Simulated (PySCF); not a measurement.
Gas-phase reaction: C2H5OH + 6 CH2 = CH2CO (ketene) + 2 C3H8

Computed with PySCF and rigid-rotor harmonic-oscillator thermochemistry at 1 bar. Table values come from the NASA 1993 polynomials. S°(298 K) at PBE0/def2-TZVP differs from the NASA 1993 table for C2H5OH (-11 J/mol/K); whether the harmonic model or the table's entry is off was not settled. † marks an energy on the PBE0/def2-TZVP geometry and frequencies. MP2 and CCSD(T) freeze the core. Open shells (unrestricted): CH2 (multiplicity 3); the rest are closed-shell singlets. No R ln 2 is added for the mirror-image form of C2H5OH. MP2 isn't extrapolated to the basis-set limit; its ΔH°(298 K) is -2337.3 kJ in def2-SVP and -2383.5 kJ in def2-TZVPP. CCSD(T) isn't extrapolated to the basis-set limit; its ΔH°(298 K) is -2286.7 kJ in def2-SVP and -2312.3 kJ in def2-TZVPP. The harmonic model lacks anharmonicity and excited electronic states, which grow with temperature; levels with a mode under 35 cm⁻¹ are left out. Internal rotation in C2H5OH, C3H8 is treated as a harmonic vibration of one conformer, which makes the entropy rough. The table's entry may be an old estimate for CH2, CH2CO (ketene) (not checked at source).

log10 K (1 bar standard state):

```csv
T (K),table,BLYP/def2-TZVP†,CCSD(T)/def2-TZVPP†,M06-2X/def2-TZVP†,MP2/def2-SVP†,MP2/def2-TZVPP†
500,210.9,209.4,206.5,208.0,209.1,214.0
800,118.1,117.2,115.4,116.3,117.0,120.0
1000,87.2,86.5,85.0,85.7,86.3,88.7
1200,66.6,66.0,64.8,65.4,65.9,67.9
1400,52.0,51.5,50.5,51.0,51.4,53.1
```
Ten kJ in ΔG° is worth 1.04 decades in K at 500 K and 0.37 at 1400 K.
